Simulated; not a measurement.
# What SiSn2 (model cell, started as cuprite) distorts into, part 2 of 2

Which phase does SiSn2 (model cell, started as cuprite) fall into along its unstable mode, and how much energy does it gain?

DFT PBEsol, scalar-relativistic, plane waves, PAW.

So far, highest frequency on the path or at a solved wavevector (cm⁻¹): step 2 (the dispersion) 363. Also lowest frequency on the path (cm⁻¹): step 2 -108.

The structure was built from a prototype and need not be the compound's stable phase.

### Step 5. Energy along the mode, all amplitudes (two of the runs are shown above)

An imaginary frequency means negative curvature, so the energy should fall and then rise again as anharmonic terms take over.

Numbers from this step:

```yaml
depth_at_the_lowest_point_sampled: 236.8 meV/atom
largest_atomic_shift_at_that_point: 0.6 Å
```

The energy from the parent by largest atomic shift:

```tsv
largest atomic shift (Å)	energy from the parent (meV/atom)
0.000	0
0.040	-2.84
0.080	-11.1
0.140	-32.2
0.220	-73.3
0.320	-135
0.450	-208
0.600	-237
```

Displacement at unit largest shift by atom:

```tsv
atom	x (Å)	y (Å)	z (Å)	size
Si1	-0.676	0.000	-0.676	0.956
Si2	0.676	0.000	0.676	0.956
Si3	-0.676	0.000	-0.676	0.956
Si4	0.676	0.000	0.676	0.956
Sn5	-0.078	-0.785	-0.078	0.793
Sn6	0.078	0.785	0.078	0.793
Sn7	0.707	0.000	0.707	1.000
Sn8	-0.707	0.000	-0.707	1.000
Sn9	-0.078	0.785	-0.078	0.793
Sn10	0.078	-0.785	0.078	0.793
Sn11	0.707	0.000	0.707	1.000
Sn12	-0.707	0.000	-0.707	1.000
```

The lowest of the steps tried is the last one, at 0.6 Å, 237 meV/atom below the parent; the bottom of the well need not coincide with a step.

### Step 6. Relaxing from the distorted cell

Starting from the lowest point found, all atoms and the cell are let go, so that strain and other modes of the same symmetry can join in.

input.yaml

```yaml
crystal:
  lattice:
    - [5.7670116997, 5.7670116997, 0.0]
    - [5.7670116997, 0.0, 5.7670116997]
    - [5.7670116997, 0.0, -5.7670116997]
  atoms:
    - { symbol: Si, position: [0.0, -0.0702937827, 0.0] }
    - { symbol: Si, position: [0.0, 0.5702937827, 0.5] }
    - { symbol: Si, position: [0.5, 0.1797062173, 0.75] }
    - { symbol: Si, position: [0.5, 0.8202937827, 0.25] }
    - { symbol: Sn, position: [0.1683379447, 0.1577363744, 0.9158310277] }
    - { symbol: Sn, position: [0.3316620553, 0.5922636256, 0.3341689723] }
    - { symbol: Sn, position: [0.75, 0.1985674021, 0.875] }
    - { symbol: Sn, position: [0.75, 0.5514325979, 0.375] }
    - { symbol: Sn, position: [0.3316620553, 0.5760743191, 0.8341689723] }
    - { symbol: Sn, position: [0.1683379447, 0.1739256809, 0.4158310277] }
    - { symbol: Sn, position: [0.75, 0.1985674021, 0.375] }
    - { symbol: Sn, position: [0.75, 0.5514325979, 0.875] }
kpoints:
  mp_grid: { grid: [6, 6, 6] }
hamiltonian:
  xc: pbesol
scf:
  occupations: { method: methfessel_paxton, width: 0.2 }
output:
  forces: true
  stress: true
  eigenvalues: true
relax:
  adjacent_minimum: "off"
  f_tol: 0.002
  max_steps: 120
  cell: { stress_tol: 0.03 }
```

Launch:

```console
dft run input.yaml --threads 8 --pin off --max-ram 14336MiB --backend cpu --events-out ev --progress --plain --runs-dir out
```

Numbers of over 12 decimals in the logs are rounded to 6 here.

Output:

```text
[...]
Crystal: 12 atoms, lattice volume = 383.603 Å³
Basis set: ecut = 420 eV, 7583 PW (Γ), exchange–correlation on 120×120×120 points (8 copies of the dense FFT grid, shifted against one another)
Bands: 77, of which v1, the nominal top of the filled ones, is band 64 counted from 1 (63 counted from 0)
Symmetry: 8 space group operations
[...]
k-points: 46 of 216
[...]
SCF iter   1: F=—  HF=-50077.284734 eV  |F-HF|=—  |Δ(HF+E_count)|=         —  Δρ=3.52e-3  dr2=1.33e-1  ethr=1.77e-3  ⟨swp⟩=7.0  Hψ=15012  notcnv=0
[...]
SCF iter   7: F=-50077.250588 eV  HF=-50077.250588 eV  |F-HF|=2.39e-8  |Δ(HF+E_count)|=   1.47e-7  S|Δr|=    0.00e0  Δρ=3.04e-6  dr2=4.52e-8  ethr=7.81e-11  ⟨swp⟩=11.8  Hψ=17581  notcnv=0
SCF 1 converged in 7 iterations: F = -50077.250588 eV  dr2 = 4.52e-8
[...]
relax step   1: F+E_penalty+E_count = -50077.25058765 eV  Δ(F+E_penalty+E_count) = +0.000e0 eV  max|allowed force component| = 1.361e0 eV/Å  Δτ_max = 0.0000 Å  P = -2.070 GPa  Ω = 383.603 Å³  (7 SCF iters, dr2 threshold 1.00e-7 eV, accepted)
Crystal: 12 atoms, lattice volume = 357.854 Å³
Basis set: ecut = 420 eV, 6987 PW (Γ), exchange–correlation on 120×120×120 points (8 copies of the dense FFT grid, shifted against one another)
[...]
SCF iter   7: F=-50078.388097 eV  HF=-50078.388097 eV  |F-HF|=1.10e-7  |Δ(HF+E_count)|=   2.09e-6  S|Δr|=    0.00e0  Δρ=8.73e-6  dr2=6.93e-7  ethr=9.37e-10  ⟨swp⟩=9.0  Hψ=16131  notcnv=0
SCF 2 converged in 7 iterations: F = -50078.388097 eV  dr2 = 6.93e-7
relax step   2: F+E_penalty+E_count = -50078.38809667 eV  Δ(F+E_penalty+E_count) = -1.138e0 eV  max|allowed force component| = 4.623e-1 eV/Å  Δτ_max = 0.1946 Å  P = +0.110 GPa  Ω = 357.854 Å³  energy of the carried Pulay correction = +4.214e-3 eV  (7 SCF iters, dr2 threshold 1.20e-6 eV, accepted)
Crystal: 12 atoms, lattice volume = 354.123 Å³
Basis set: ecut = 420 eV, 6927 PW (Γ), exchange–correlation on 120×120×120 points (8 copies of the dense FFT grid, shifted against one another)
[...]
SCF iter   7: F=-50078.954479 eV  HF=-50078.954479 eV  |F-HF|=4.92e-8  |Δ(HF+E_count)|=   6.49e-7  S|Δr|=    0.00e0  Δρ=5.36e-6  dr2=2.10e-7  ethr=9.37e-10  ⟨swp⟩=8.5  Hψ=15306  notcnv=0
SCF 3 converged in 7 iterations: F = -50078.954479 eV  dr2 = 2.10e-7
[...]
relax step   3: F+E_penalty+E_count = -50078.95447930 eV  Δ(F+E_penalty+E_count) = -5.664e-1 eV  max|allowed force component| = 4.001e-1 eV/Å  Δτ_max = 0.1949 Å  P = +0.230 GPa  Ω = 354.123 Å³  energy of the carried Pulay correction = +4.849e-3 eV  (7 SCF iters, dr2 threshold 1.20e-6 eV, accepted)
[... from here on, the SCF cycles and remarks between the steps are left out ...]
relax step   4: F+E_penalty+E_count = -50079.47182864 eV  Δ(F+E_penalty+E_count) = -5.173e-1 eV  max|allowed force component| = 2.235e-1 eV/Å  Δτ_max = 0.1960 Å  P = +0.017 GPa  Ω = 353.090 Å³  energy of the carried Pulay correction = +5.026e-3 eV  (7 SCF iters, dr2 threshold 1.20e-6 eV, accepted)
relax step   5: F+E_penalty+E_count = -50079.91393355 eV  Δ(F+E_penalty+E_count) = -4.421e-1 eV  max|allowed force component| = 2.478e-1 eV/Å  Δτ_max = 0.2000 Å  P = -0.001 GPa  Ω = 347.654 Å³  energy of the carried Pulay correction = +5.965e-3 eV  (6 SCF iters, dr2 threshold 1.20e-6 eV, accepted)
relax step   6: F+E_penalty+E_count = -50080.18685332 eV  Δ(F+E_penalty+E_count) = -2.729e-1 eV  max|allowed force component| = 1.827e-1 eV/Å  Δτ_max = 0.1715 Å  P = -0.126 GPa  Ω = 336.568 Å³  energy of the carried Pulay correction = +7.925e-3 eV  (6 SCF iters, dr2 threshold 1.20e-6 eV, accepted)
relax step   7: F+E_penalty+E_count = -50080.33286093 eV  Δ(F+E_penalty+E_count) = -1.460e-1 eV  max|allowed force component| = 2.462e-1 eV/Å  Δτ_max = 0.1943 Å  P = +0.073 GPa  Ω = 324.758 Å³  energy of the carried Pulay correction = +1.008e-2 eV  (6 SCF iters, dr2 threshold 1.20e-6 eV, accepted)
relax step   8: F+E_penalty+E_count = -50080.35992860 eV  Δ(F+E_penalty+E_count) = -2.707e-2 eV  max|allowed force component| = 1.867e-1 eV/Å  Δτ_max = 0.0409 Å  P = -0.482 GPa  Ω = 329.328 Å³  energy of the carried Pulay correction = +9.238e-3 eV  (5 SCF iters, dr2 threshold 1.20e-6 eV, accepted)
relax step   9: F+E_penalty+E_count = -50080.37690110 eV  Δ(F+E_penalty+E_count) = -1.697e-2 eV  max|allowed force component| = 1.068e-1 eV/Å  Δτ_max = 0.1233 Å  P = +0.489 GPa  Ω = 323.055 Å³  energy of the carried Pulay correction = +1.040e-2 eV  (6 SCF iters, dr2 threshold 1.20e-6 eV, accepted)
relax step  10: F+E_penalty+E_count = -50080.38441796 eV  Δ(F+E_penalty+E_count) = -7.517e-3 eV  max|allowed force component| = 6.938e-2 eV/Å  Δτ_max = 0.0426 Å  P = -0.090 GPa  Ω = 326.430 Å³  energy of the carried Pulay correction = +9.771e-3 eV  (5 SCF iters, dr2 threshold 1.20e-6 eV, accepted)
relax step  11: F+E_penalty+E_count = -50080.38364663 eV  Δ(F+E_penalty+E_count) = +7.713e-4 eV  max|allowed force component| = 3.237e-2 eV/Å  Δτ_max = 0.0185 Å  P = -0.004 GPa  Ω = 326.820 Å³  energy of the carried Pulay correction = +9.699e-3 eV  (6 SCF iters, dr2 threshold 3.01e-7 eV, rejected (line search))
relax step  12: F+E_penalty+E_count = -50080.38984202 eV  Δ(F+E_penalty+E_count) = -5.424e-3 eV  max|allowed force component| = 1.220e-2 eV/Å  Δτ_max = 0.0222 Å  P = -0.006 GPa  Ω = 325.958 Å³  energy of the carried Pulay correction = +9.859e-3 eV  (9 SCF iters, accepted)
relax step  13: F+E_penalty+E_count = -50080.38993551 eV  Δ(F+E_penalty+E_count) = -9.349e-5 eV  max|allowed force component| = 1.934e-3 eV/Å  Δτ_max = 0.0053 Å  P = -0.004 GPa  Ω = 326.068 Å³  energy of the carried Pulay correction = +9.838e-3 eV  (6 SCF iters, dr2 threshold 9.31e-9 eV, accepted)
Basis set: ecut = 420 eV, 6393 PW (Γ), exchange–correlation on 108×90×120 points (8 copies of the dense FFT grid, shifted against one another)
[...]
SCF iter   6: F=-50080.387384 eV  HF=-50080.387384 eV  |F-HF|=1.46e-11  |Δ(HF+E_count)|=  1.46e-10  S|Δr|=    0.00e0  Δρ=3.10e-8  dr2=3.26e-12  ethr=1.00e-12  ⟨swp⟩=5.5  Hψ=17725  notcnv=0
SCF 14 converged in 6 iterations: F = -50080.387384 eV  dr2 = 3.26e-12
relax step  14: F+E_penalty+E_count = -50080.38738364 eV  Δ(F+E_penalty+E_count) = +2.552e-3 eV  max|allowed force component| = 1.915e-3 eV/Å  Δτ_max = 0.0000 Å  P = -0.010 GPa  Ω = 326.068 Å³  stress off target by 1.97e-2 GPa  SCF on the basis re-selected at this cell (its energy is not comparable with the rows above)  (6 SCF iters)
basis re-selected at this cell: Δ(F+E_penalty+E_count) = +2.552e-3 eV, ΔP = -0.007 GPa vs the last step (what re-selecting the basis moved, of the pressure what is left beyond the Pulay correction that the steps carried, after the strain that the cell walked since its last selection, with what the two solves' SCF thresholds leave and, on support functions, any second-order correction that the steps lacked; it is no measure of the basis error at this ecutwfc). The dense FFT grid was sized anew with the basis: this SCF ran on 54×45×60 points, the steps before it on 60×60×60, so part of this shift can come from that change (see relax.cell in the input reference). [rest of the remark cut]
SCF converged after 6 iterations
[...]
Free energy (F): -50080.387384 eV
[...]
Internal energy: -50080.391249 eV  (E = F + TS)
E sigma→0 (E₀):  -50080.388350 eV
Entropy (-TS):   0.003866 eV (0.322 meV/atom)
Fermi energy:    8.269158 eV
[...]
--- Forces (eV/Å), atoms counted from 1 ---
  atom   1  Si     0.00037250    -0.00191500     0.00037250
  atom   2  Si    -0.00037250    -0.00191500    -0.00037250
  atom   3  Si     0.00037250     0.00191500     0.00037250
  atom   4  Si    -0.00037250     0.00191500    -0.00037250
  atom   5  Sn     0.00032146    -0.00062536     0.00032146
  atom   6  Sn    -0.00032146     0.00062536    -0.00032146
  atom   7  Sn    -0.00049779     0.00000000    -0.00049779
  atom   8  Sn     0.00049779     0.00000000     0.00049779
  atom   9  Sn     0.00032146     0.00062536     0.00032146
  atom  10  Sn    -0.00032146    -0.00062536    -0.00032146
  atom  11  Sn    -0.00049779    -0.00000000    -0.00049779
  atom  12  Sn     0.00049779     0.00000000     0.00049779
  max |Σ_I F_I| component: 2.08e-17 eV/Å
--- Stress (GPa, compression-positive) ---
       -0.015620       0.000000      -0.004103
        0.000000       0.000622      -0.000000
       -0.004103      -0.000000      -0.015620
  P = ⅓ Tr σ = -0.0102 GPa (-0.102 kbar)
--- Band table (eV; the first three rows and the last of 46) ---
  k-point 0: bands = [... 60 lower, 7.6510, 7.8946, 8.1992, 8.4377, 8.7766, 9.0123, 9.3107, 9.6583, ... 9 higher]
  k-point 1: bands = [... 60 lower, 7.4239, 7.5371, 7.9377, 8.7640, 8.9737, 9.1083, 9.2988, 9.3137, ... 9 higher]
  k-point 2: bands = [... 60 lower, 7.1016, 7.5306, 7.5523, 7.7255, 8.3758, 9.0361, 9.5028, 9.8467, ... 9 higher]
  k-point 45: bands = [... 60 lower, 6.6677, 7.0348, 7.1141, 7.4581, 7.4909, 8.1067, 9.6400, 10.0362, ... 9 higher]
--- Relaxed structure (13 steps of the walk, 12 accepted, 1 SCFs on fresh bases) ---
  F+E_penalty+E_count = -50080.38738364 eV   max|allowed force component| = 1.915e-3 eV/Å   (the final SCF, on the basis selected at the relaxed cell)
  cell:  # Å, volume = 326.0683 Å³
    - [5.254998, 5.975519, -0.575602]
    - [4.679396, 0, 4.679396]
    - [5.830600, 0, -5.830600]
  atoms:
    - { symbol: Si, position: [0.025883, -0.074634, -0.012941] }
    - { symbol: Si, position: [0.025883, 0.548751, 0.487059] }
    - { symbol: Si, position: [0.474117, 0.201249, 0.762941] }
    - { symbol: Si, position: [0.474117, 0.824634, 0.262941] }
    - { symbol: Sn, position: [0.052728, 0.313670, 0.973636] }
    - { symbol: Sn, position: [0.447272, 0.436330, 0.276364] }
    - { symbol: Sn, position: [0.75, 0.113069, 0.875] }
    - { symbol: Sn, position: [0.75, 0.636931, 0.375000] }
    - { symbol: Sn, position: [0.447272, 0.616398, 0.776364] }
    - { symbol: Sn, position: [0.052728, 0.133602, 0.473636] }
    - { symbol: Sn, position: [0.75, 0.113069, 0.375000] }
    - { symbol: Sn, position: [0.75, 0.636931, 0.875] }
```

Elapsed: 3 min, on 8 threads of Arm Neoverse V2, shared host; peak memory 2.2 GiB.

Step by step:

```tsv
step	energy less that of the first step (eV)	largest force component (eV/Å)	pressure (GPa)	volume (Å³)
1	0.0000	1.3609	-2.07	383.60
2	-1.1375	0.4623	0.11	357.85
3	-1.7039	0.4001	0.23	354.12
4	-2.2212	0.2235	0.02	353.09
5	-2.6633	0.2478	0.00	347.65
6	-2.9363	0.1827	-0.13	336.57
7	-3.0823	0.2462	0.07	324.76
8	-3.1093	0.1867	-0.48	329.33
9	-3.1263	0.1068	0.49	323.05
10	-3.1338	0.0694	-0.09	326.43
11	-3.1331	0.0324	0.00	326.82
12	-3.1393	0.0122	-0.01	325.96
13	-3.1393	0.0019	0.00	326.07
14*	-3.1368	0.0019	-0.01	326.07
```

Relaxation steps marked * repeat the geometry before them on a plane-wave basis chosen anew for their cell, so energy and pressure can jump there. Relaxation step 11 was tried and not accepted.

Forces are held to the 8 operations that the run works with; a distortion that breaks them can't arise in this run.

```tsv
cell as run	before	after	change
a (Å)	8.156	7.978	-2.2 %
b (Å)	8.156	6.618	-18.9 %
c (Å)	8.156	8.246	+1.1 %
β (°)	60.00	58.88	-1.9 %
γ (°)	60.00	65.50	+9.2 %
volume (Å³/atom)	31.97	27.17	-15.0 %
```

The atoms that moved most (Å, as changes of fractional coordinates times the final cell):

```tsv
atom	dx	dy	dz	length
Sn5	0.459	-0.691	0.459	0.948
Sn9	0.459	0.691	0.459	0.948
Sn10	-0.459	-0.691	-0.459	0.948
Sn6	-0.459	0.691	-0.459	0.948
Sn12	0.400	0.000	0.400	0.566
Sn11	-0.400	0.000	-0.400	0.566
Sn7	-0.400	0.000	-0.400	0.566
Sn8	0.400	0.000	0.400	0.566
```

Final coordinates:

```cif
data_structure
_symmetry_space_group_name_H-M 'P 1'
_symmetry_Int_Tables_number 1
_cell_length_a 7.9783
_cell_length_b 6.6177
_cell_length_c 8.2457
_cell_angle_alpha 90.000
_cell_angle_beta 58.885
_cell_angle_gamma 65.498
_cell_volume 326.07
loop_
_atom_site_label
_atom_site_type_symbol
_atom_site_fract_x
_atom_site_fract_y
_atom_site_fract_z
_atom_site_occupancy
Si1 Si 0.02588 0.92537 0.98706 1
Si2 Si 0.02588 0.54875 0.48706 1
Si3 Si 0.47412 0.20125 0.76294 1
Si4 Si 0.47412 0.82463 0.26294 1
Sn5 Sn 0.05273 0.31367 0.97364 1
Sn6 Sn 0.44727 0.43633 0.27636 1
Sn7 Sn 0.75000 0.11307 0.87500 1
Sn8 Sn 0.75000 0.63693 0.37500 1
Sn9 Sn 0.44727 0.61640 0.77636 1
Sn10 Sn 0.05273 0.13360 0.47364 1
Sn11 Sn 0.75000 0.11307 0.37500 1
Sn12 Sn 0.75000 0.63693 0.87500 1
```

This step gave:

```yaml
pressure: -0.01021 GPa
volume_per_atom: 27.17 Å³
```

The distorted start has space group Ibam; the relaxation ends in Ibam.

### Step 7. Outcome

| Quantity | Value |
| --- | --- |
| unstable mode of the parent | q = (-0.5, -0.5, -0.5), 108i cm⁻¹ |
| depth at the lowest point sampled | 237 meV/atom |
| largest atomic shift at that point | 0.6 Å |
| space group reached (within 0.01 Å) | Ibam |
| energy gained over the parent (first relaxation, on the mesh of the frozen mode) | 498 meV/atom |
| volume per atom, phase reached | 27.2 Å³ |

In words: Along this mode the structure falls into Ibam, 498 meV/atom below the parent. At the parent's cell the well is 236.8 meV/atom deep on the steps tried, with its lowest point at a shift of 0.6 Å. That is the last step tried, so the steps alone don't bracket the bottom of the well. Relaxing atoms and cell changes the gain by +261.64 meV/atom against the lowest step (energies at zero smearing). The modes of the phase reached were not computed on this path. Of the 5 patterns followed to their end from this parent, this one ends 30.7 meV/atom above the lowest, I4_1/amd. Each path keeps the symmetry of its pattern, so a lower phase may lie along a pattern not tried. With no gap, or one that is small against the smearing, the frequencies hang on the k mesh and the smearing, most of all near Kohn anomalies. The volume moved by more than a tenth on the k mesh of the start, so the energy gain is rough. Spin-orbit coupling is left out, which can matter for the heavy elements here. The starting cell was built on a prototype and not taken from a measurement, so the phase need not exist.

[Logs are printed without paths, hosts, clocks, repeated set-up lines and the standing remarks that a program may print on its own settings, such as how far it seeks lower states.]

[Hosts, paths, dates, database ids (printed as entryN), source tags and the programs' standing remarks are cut or masked in the printed files.]
